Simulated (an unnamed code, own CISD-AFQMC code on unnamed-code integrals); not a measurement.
CH3N, SMILES `[CH]N` (lower singlet) (charge 0, multiplicity 1). This singlet lies 1.55 eV below the relaxed triplet at the level composite: frozen-core CCSD(T) with HF/cc-pVQZ and the correlation energy extrapolated as X^-3 from cc-pVTZ and cc-pVQZ, plus CCSDT(Q) minus CCSD(T) in cc-pVDZ // PBE0-D3(BJ)/def2-TZVP (unnamed code).

Cartesian coordinates (Å):
```xyz
5

C      0.7813    -0.5591     0.0207
N     -0.4121    -0.0388     0.0021
H      1.4915     0.2905    -0.0134
H     -0.6397     0.9534    -0.0362
H     -1.2210    -0.6460     0.0269
```
Charge 0, spin multiplicity 1.

Frozen-core energies in cc-pVDZ from the unnamed code at a geometry from PBE0-D3(BJ)/def2-TZVP; the HF reference has <S^2> = 0.00 and the T1 diagnostic is 0.017.

```csv
level,energy (Ha)
HF,-93.98976
MP2,-94.27934
CCSD,-94.30671
```

Task: Estimate the energies of CCSD(T), CCSDT, phaseless AFQMC, CISD trial (own CISD-AFQMC code on the unnamed code integrals; ±0.40 mHa) and CCSDT(Q), and give each level's difference from CCSDT(Q).

Result: 
| level | energy (Ha) | difference from CCSDT(Q) (mHa) |
|---|---|---|
| MP2 | -94.27934 | 38.15 |
| CCSD | -94.30671 | 10.79 |
| CCSD(T) | -94.31613 | 1.37 |
| CCSDT | -94.31680 | 0.70 |
| phaseless AFQMC, CISD trial (own CISD-AFQMC code on the unnamed code integrals; ±0.40 mHa) | -94.31706 | 0.43 |
| CCSDT(Q) | -94.31750 | 0.00 |
